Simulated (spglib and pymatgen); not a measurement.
**Sr₂Al₂SiO₇: a form to analyse**

Space group P2₁ (No. 4); a = 5.3279 Å, b = 7.9126 Å, c = 7.9272 Å, α = γ = 90.00°, β = 90.07°

```
atom  site  symmetry       x       y       z
----  ----  --------  ------  ------  ------
Sr      2a         1  0.4869  0.8400  0.0783
Sr      2a         1  0.4902  0.1647  0.4022
Al      2a         1  0.9999  0.9999  0.7500
Al      2a         1  0.9662  0.1421  0.1078
Si      2a         1  0.0400  0.3584  0.6080
O       2a         1  0.1622  0.4927  0.7455
O       2a         1  0.2906  0.1411  0.1128
O       2a         1  0.2634  0.8581  0.3956
O       2a         1  0.1851  0.5827  0.0850
O       2a         1  0.1743  0.4138  0.4261
O       2a         1  0.1713  0.1739  0.6584
O       2a         1  0.8119  0.3326  0.1733
```

### Question
List the spots of the zero-order Laue zone for the beam along [011].

### Answer
one of each Friedel pair, out to 0.57 1/Å (kinematic intensities, thin crystal, no double diffraction; above 0.5 % of the strongest):

| hkl | g (1/Å) | d (Å) | I (%) |
|---|---|---|---|
| 0 1 -1 | 0.179 | 5.600 | 16 |
| 100 | 0.188 | 5.328 | 0.8 |
| 1 1 -1 | 0.259 | 3.862 | 24 |
| 1 -1 1 | 0.259 | 3.859 | 30 |
| 0 2 -2 | 0.357 | 2.800 | 22 |
| 200 | 0.375 | 2.664 | 83 |
| 1 2 -2 | 0.403 | 2.479 | 27 |
| 1 -2 2 | 0.404 | 2.478 | 13 |
| 2 1 -1 | 0.416 | 2.406 | 11 |
| 2 -1 1 | 0.416 | 2.405 | 7.2 |
| 2 2 -2 | 0.518 | 1.931 | 10 |
| 2 -2 2 | 0.518 | 1.929 | 13 |
| 0 3 -3 | 0.536 | 1.867 | 100 |
| 300 | 0.563 | 1.776 | 42 |
| 1 3 -3 | 0.567 | 1.762 | 25 |
| 1 -3 3 | 0.568 | 1.761 | 25 |

Coordinates from mp-1218879 of the Materials Project (computed, not measured). Worked out with spglib and pymatgen to 0.01 Å.
